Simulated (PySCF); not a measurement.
Gas-phase reaction: 3 Ge2O2 + 4 H2 ⇌ 3 GeO2 + Ge3H8

Computed with PySCF and rigid-rotor harmonic-oscillator thermochemistry at 1 bar. † marks an energy on the PBE0/def2-TZVP geometry and frequencies; other levels use their own. MP2 and CCSD(T) freeze the core. 6-31G* has spherical d functions here. All species are closed-shell singlets. B3LYP is the form with VWN-RPA correlation. Ge: all electrons, no relativistic terms. Ge2O2, GeO2: computed as isolated molecules; such fragments, hydroxides, amides, oligomers or adducts are transient or little studied in the gas. MP2 isn't extrapolated to the basis-set limit. CCSD(T) isn't extrapolated to the basis-set limit. Warning, large T1 diagnostic: GeO2 (CCSD(T)/def2-SVP†).

```csv
level,"ΔH°(298 K), kJ"
B3LYP/6-31G*,859
BLYP/def2-TZVP†,766
CCSD(T)/def2-SVP†,___
HF/6-31G*,___
HF/def2-TZVP†,935
M06-2X/def2-TZVP†,___
MP2/def2-SVP†,___
MP2/def2-TZVPP†,673
PBE0/def2-SVP†,732
PBE0/def2-TZVP,741
ωB97M-V/def2-TZVP†,861
```

Question: Complete the blanks.

Answer: 
- CCSD(T)/def2-SVP†, ΔH°(298 K), kJ: 694
- HF/6-31G*, ΔH°(298 K), kJ: 925
- M06-2X/def2-TZVP†, ΔH°(298 K), kJ: 926
- MP2/def2-SVP†, ΔH°(298 K), kJ: 629
